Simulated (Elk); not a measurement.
**Converging the k-point mesh at a smearing width of 0.3 eV: Al (Fm-3m, 1 atom in the cell)**

```
Al
1.0
    0.00000     2.03107     2.03107
    2.03107     0.00000     2.03107
    2.03107     2.03107     0.00000
Al
1
Cartesian
  0.00000   0.00000   0.00000
```

Level of theory: PBEsol, all-electron FP-LAPW, Elk's shipped species files, APW+lo basis with extra local orbitals in Elk.

Base settings: xctype = 22; rgkmax = 8; stype = 3; swidth = 0.00367493 Ha; ngridk = 8 8 8; gmaxvr = 16 1/bohr; nxlo = 2; lorbcnd = true; lmaxi = 2.

In this ladder: swidth = 0.0110248 Ha.

The starting cell has typed, rounded lattice constants, without a prior relaxation at this level. Its lattice was rescaled by up to half a per cent. Values depend on the basis (sphere radii, cutoffs, local orbitals), which need not be converged.

| ngridk | free energy less the last step's (meV/atom) |
|---|---|
| 5 5 5 | 23.33 |
| 6 6 6 | -48.14 |
| 7 7 7 | -30.10 |
| 9 9 9 | 14.64 |
| 10 10 10 | 4.22 |
| 15 15 15 | 0.23 |
| 18 18 18 | 0.23 |
| 22 22 22 | -0.09 |
| 27 27 27 | -0.02 |
| 33 33 33 | 0.00 |

Coarsest ngridk that holds the free energy within 1 meV/atom of the last step, with all finer ones: 15 15 15; the step before is off by 4.2 meV/atom.
